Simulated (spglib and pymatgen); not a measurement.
```cif
data_Ho4Mg12
_chemical_formula_sum 'Ho4 Mg12'
_space_group_name_H-M_alt 'Fm-3m'
_space_group_IT_number 225
_space_group_name_Hall '-F 4 2 3'
_cell_length_a 7.26152
_cell_length_b 7.26152
_cell_length_c 7.26152
_cell_angle_alpha 90.000
_cell_angle_beta 90.000
_cell_angle_gamma 90.000
loop_
_atom_site_label
_atom_site_type_symbol
_atom_site_symmetry_multiplicity
_atom_site_Wyckoff_symbol
_atom_site_fract_x
_atom_site_fract_y
_atom_site_fract_z
_atom_site_occupancy
Ho1 Ho 4 a 0.00000 0.00000 0.00000 1
Mg1 Mg 8 c 0.25000 0.25000 0.25000 1
Mg2 Mg 4 b 0.50000 0.50000 0.50000 1
```

Problem. Describe the stacking of atomic layers parallel to (110) and the surface mesh of an ideal cut.

Solution. Surface mesh 5.135 Å × 7.262 Å, angle 90.0°, area 37.29 Å². The stacking repeats (up to a lateral shift) every 2.567 Å. Layers (atoms within 0.1 Å grouped), per mesh:

| layer | height (Å) | atoms | gap to next (Å) |
|---|---|---|---|
| 1 | 0.00 | Ho Mg3 | 2.57 |

Coordinates from mp-866172 of the Materials Project (computed, not measured). Analysis: spglib and pymatgen, 0.01 Å.
